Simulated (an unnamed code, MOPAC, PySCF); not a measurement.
Isomers of C4H6: 1 is C=CC=C, 2 is C=C1CC1; one conformer of each (the lowest of an xTB search), B3LYP-D3(BJ)/def2-TZVP minima.
Isomer 1 (charge 0, multiplicity 1):
```xyz
10

C     -1.835    -0.167     0.036
C     -0.575    -0.190    -0.401
C      0.575     0.190     0.401
C      1.835     0.167    -0.036
H     -2.661    -0.459    -0.598
H     -2.076     0.146     1.045
H     -0.367    -0.509    -1.419
H      0.367     0.509     1.419
H      2.661     0.459     0.598
H      2.076    -0.146    -1.045
```
Isomer 2 (charge 0, multiplicity 1):
| atom | x (Å) | y (Å) | z (Å) |
|---|---|---|---|
| C | 1.6248 | 0.2142 | 0.3479 |
| C | 0.3490 | 0.0460 | 0.0748 |
| C | -0.9576 | 0.6489 | -0.1824 |
| C | -0.7563 | -0.8748 | -0.1845 |
| H | 2.2924 | -0.6314 | 0.4637 |
| H | 2.0499 | 1.2039 | 0.4659 |
| H | -1.5045 | 1.0838 | 0.6464 |
| H | -1.1298 | 1.1357 | -1.1356 |
| H | -1.1714 | -1.4391 | 0.6429 |
| H | -0.7964 | -1.3871 | -1.1390 |

No zero-point or thermal terms.

Rows in 6-31G* carry no dispersion term and start afresh at each structure (6-31G* with six Cartesian d functions). The state that PM7 reach isn't checked; PM7 holds dispersion and hydrogen-bond terms.

Run with the unnamed code (Gaussian orbitals); MOPAC for PM7 (differences of heats of formation); PySCF for 6-31G* rows. Each number belongs to the level named beside it.

Problem. One of these levels gives 0.701 eV for the electronic energy of isomer 2 less that of isomer 1. Which?
A. B3LYP/6-31G*
B. BP86/6-31G*
C. HF/cc-pVTZ
D. PM7

Solution. B, BP86/6-31G*. The others give 0.495 (PM7), 0.959 (HF/cc-pVTZ), 0.804 (B3LYP/6-31G*)

The unnamed code is a first-principles code.
